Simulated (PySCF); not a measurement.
Gas-phase reaction: 2 H + 4 C3H4 (allene) ⇌ 3 C4H6 (butadiene)

Computed with PySCF and rigid-rotor harmonic-oscillator thermochemistry at 1 bar. Table values come from the NASA 1993 polynomials. † marks an energy on the PBE0/def2-TZVP geometry and frequencies; other levels use their own. MP2 freezes the core. 6-31G* has spherical d functions here. Open shells (unrestricted): H (multiplicity 2); the rest are closed-shell singlets. B3LYP is the form with VWN-RPA correlation. For this reaction the table lies outside the span of B3LYP, CCSD(T), M06-2X, MP2, PBE0, r2SCAN, ωB97M-V, ωB97X-V in their largest bases here; which side is off was not settled. MP2 isn't extrapolated to the basis-set limit.

Levels: a) PBE0/def2-TZVP; b) B3LYP/def2-TZVP†; c) MP2/def2-TZVPP†; d) HF/def2-TZVP†; e) HF/6-31G*.

**Question.** Order the levels by the distance of their ΔH°(298 K) from the table for this reaction, closest first.

**Answer.** c (+17 kJ), a (+40 kJ), b (+62 kJ), e (+114 kJ), d (+133 kJ)

The table gives -870 kJ. The order holds for this reaction alone, and for the 1993 entries, some of which have been revised since.
